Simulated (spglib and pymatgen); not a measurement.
Cs₂TlAgBr₆ in Fm-3m

Space group Fm-3m (No. 225); a = b = c = 11.1484 Å, α = β = γ = 90.00°

```
atom  site  symmetry       x       y       z
----  ----  --------  ------  ------  ------
Cs      8c      -43m  0.2500  0.2500  0.2500
Tl      4a      m-3m  0.0000  0.0000  0.0000
Ag      4b      m-3m  0.5000  0.5000  0.5000
Br     24e      4m.m  0.0000  0.0000  0.2515
```

What layers does a cut along (001) meet, and what is the surface unit cell?

Surface mesh 7.883 Å × 7.883 Å, angle 90.0°, area 62.14 Å². The stacking repeats (up to a lateral shift) every 5.574 Å. Layers (atoms within 0.1 Å grouped), per mesh:

```
layer  height (Å)      atoms  formal charge  gap to next (Å)
-----  ----------  ---------  -------------  ---------------
1            0.00  Ag Br4 Tl              0             2.79
2            2.79    Br2 Cs2              0             2.79
```

With formal charges Cs +1, Tl +3, Ag +1, Br -1: every layer is neutral, Tasker type I (non-polar).

Structure: Materials Project mp-1113444, relaxed with DFT. Worked out with spglib and pymatgen to 0.01 Å.
